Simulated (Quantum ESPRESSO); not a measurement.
Electric field gradients in Cs$_{3}$AsI$_{6}$

```
CELL_PARAMETERS angstrom
      0.00000     6.49659     6.49659
      6.49659     0.00000     6.49659
      6.49659     6.49659     0.00000
ATOMIC_POSITIONS crystal
  Cs 0.75000 0.75000 0.75000
  Cs 0.25000 0.25000 0.25000
  Cs 0.50000 0.50000 0.50000
  As 0.00000 0.00000 0.00000
  I  0.77827 0.22173 0.22173
  I  0.22173 0.77827 0.77827
  I  0.22173 0.77827 0.22173
  I  0.77827 0.22173 0.77827
  I  0.22173 0.22173 0.77827
  I  0.77827 0.77827 0.22173
```
The geometry is a computed Materials Project entry, not a measured one. It is Cs3AsI6 in Fm-3m; whether this form has been observed was not checked. Stability against distortions was not tested.

Principal values are ordered |Vxx| ≤ |Vyy| ≤ |Vzz|, η = (Vxx − Vyy)/Vzz, and C_Q = eQVzz/h is given by its size. Cores are frozen. I had no test against all-electron runs. Spin–orbit coupling is left out, a limit on I.

Quadrupole moments taken as inputs (sizes, barn, from the tables of PySCF and pymatgen): ¹³³Cs 0.00343, ⁷⁵As 0.314, ¹²⁷I 0.696.

Task: What do the calculations give at each independent site (field gradients by PBE PAW (JTH datasets; density from pw.x of a modified build of Quantum ESPRESSO, gradients reconstructed from it by a script), 20 Ha, k-mesh 3×3×3 through Γ)?

Result: 
```
site                         site symmetry  Vzz (a.u.)   η_Q  ∣C_Q∣ (MHz)
---------------------------  -------------  ----------  ----  -----------
Cs1 (atoms 1, 2)                      -43m           0     –    0 (¹³³Cs)
Cs2 (atom 3)                          m-3m           0     –    0 (¹³³Cs)
As (atom 4)                           m-3m           0     –     0 (⁷⁵As)
I (atoms 5, 6, 7, 8, 9, 10)            4mm       4.719  0.00   772 (¹²⁷I)
```
